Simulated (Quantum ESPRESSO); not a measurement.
How field gradients follow strain in K$_{2}$LiInCl$_{6}$ (Fm-3m)

```yaml
crystal:
  lattice:
    - [0.00000, 5.11524, 5.11524]
    - [5.11524, 0.00000, 5.11524]
    - [5.11524, 5.11524, 0.00000]
  atoms:
    - { symbol: K, position: [0.75000, 0.75000, 0.75000] }
    - { symbol: K, position: [0.25000, 0.25000, 0.25000] }
    - { symbol: Li, position: [0.50000, 0.50000, 0.50000] }
    - { symbol: In, position: [0.00000, 0.00000, 0.00000] }
    - { symbol: Cl, position: [0.75180, 0.24820, 0.24820] }
    - { symbol: Cl, position: [0.24820, 0.75180, 0.75180] }
    - { symbol: Cl, position: [0.24820, 0.75180, 0.24820] }
    - { symbol: Cl, position: [0.75180, 0.24820, 0.75180] }
    - { symbol: Cl, position: [0.24820, 0.24820, 0.75180] }
    - { symbol: Cl, position: [0.75180, 0.75180, 0.24820] }
```
The cell comes from the Materials Project (a computed structure). It is K2LiInCl6 in Fm-3m; whether this form has been observed was not checked. Stability against distortions was not tested.

Isotropic strain: all lattice vectors are scaled together, so the volume changes by about three times as much; fractional positions kept.

Method: field gradients by the PAW reconstruction of the field gradient on a scalar-relativistic PBE ground state (a modified build of Quantum ESPRESSO, JTH datasets), 25 Ha, k-mesh 4×4×4 through Γ. Values are those of the named site's first atom. Cores are frozen. Against all-electron runs on small test molecules, this scheme's |Vzz| missed by +10 % on K, +6 % on Li, −17 % on In, −3 to −9 % on Cl. Spin–orbit coupling is left out, a limit on In. The structure is static (0 K, no zero-point motion).

```tsv
lattice scale factor	Vzz Cl (a.u.)
0.98	1.228
1	1.304
1.02	1.375
```
